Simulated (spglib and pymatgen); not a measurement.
Space group P-1 (No. 2); a = 7.799 Å, b = 9.415 Å, c = 11.639 Å, α = 89.42°, β = 80.30°, γ = 88.52°

```
atom  site  symmetry       x       y       z
----  ----  --------  ------  ------  ------
Bi      2i         1  0.3736  0.6654  0.4143
W       2i         1  0.2836  0.1149  0.8540
W       2i         1  0.2163  0.8951  0.1452
Br      2i         1  0.2912  0.3787  0.8076
Br      2i         1  0.3467  0.0488  0.6398
Br      2i         1  0.2211  0.1695  0.0826
Br      2i         1  0.7269  0.1655  0.0801
Br      2i         1  0.1730  0.9629  0.3585
Br      2i         1  0.2097  0.6245  0.2051
Br      2i         1  0.4025  0.3694  0.4045
Br      2i         1  0.1015  0.6590  0.5819
O       2i         1  0.5236  0.1065  0.8622
O       2i         1  0.0404  0.1076  0.8579
```

Problem. List all atoms of the conventional cell.

Solution. 26 atoms, in fractional coordinates:

```csv
atom,x,y,z
Bi,0.3736,0.6654,0.4143
Bi,0.6264,0.3346,0.5857
W,0.2836,0.1149,0.8540
W,0.7164,0.8851,0.1460
W,0.2163,0.8951,0.1452
W,0.7837,0.1049,0.8548
Br,0.2912,0.3787,0.8076
Br,0.7088,0.6213,0.1924
Br,0.3467,0.0488,0.6398
Br,0.6533,0.9512,0.3602
Br,0.2211,0.1695,0.0826
Br,0.7789,0.8305,0.9174
Br,0.2731,0.8345,0.9199
Br,0.7269,0.1655,0.0801
Br,0.1730,0.9629,0.3585
Br,0.8270,0.0371,0.6415
Br,0.2097,0.6245,0.2051
Br,0.7903,0.3755,0.7949
Br,0.4025,0.3694,0.4045
Br,0.5975,0.6306,0.5955
Br,0.1015,0.6590,0.5819
Br,0.8985,0.3410,0.4181
O,0.4764,0.8935,0.1378
O,0.5236,0.1065,0.8622
O,0.0404,0.1076,0.8579
O,0.9596,0.8924,0.1421
```

The structure is the DFT-relaxed one (GGA, GGA+U or r2SCAN) of Materials Project entry mp-1192987. By spglib and pymatgen, symprec 0.01 Å.
